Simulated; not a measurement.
Ti(Cl)2(NH2) (Cl2H2NTi), SMILES [NH2][Ti]([Cl])[Cl] (connectivity only; charge and spin as stated), neutral, multiplicity 2.

Geometry optimised at r2SCAN-D4/def2-SVP. The spin state was assumed, not searched. The isomer is the one that the SMILES or the coordinates give; other isomers of the formula were not compared. One conformer was computed; it need not be the lowest.

Two levels are set side by side: PBE/def2-SVPD and PBE0/def2-SVPD. Energy differences of separate SCF runs at the same geometry; the states with an electron removed or added have multiplicity 1 and 3. Differences are taken from unrounded values.

```tsv
quantity	PBE0
vertical ionisation energy (eV)	8.48
vertical electron affinity (eV)	0.93
```

### Question
What does PBE give, and how far is it from PBE0? (The exact figures need the calculation; the answer reports its results.)

### Answer

```csv
quantity,PBE,PBE minus PBE0
vertical ionisation energy (eV),7.81,-0.67
vertical electron affinity (eV),0.71,-0.21
```
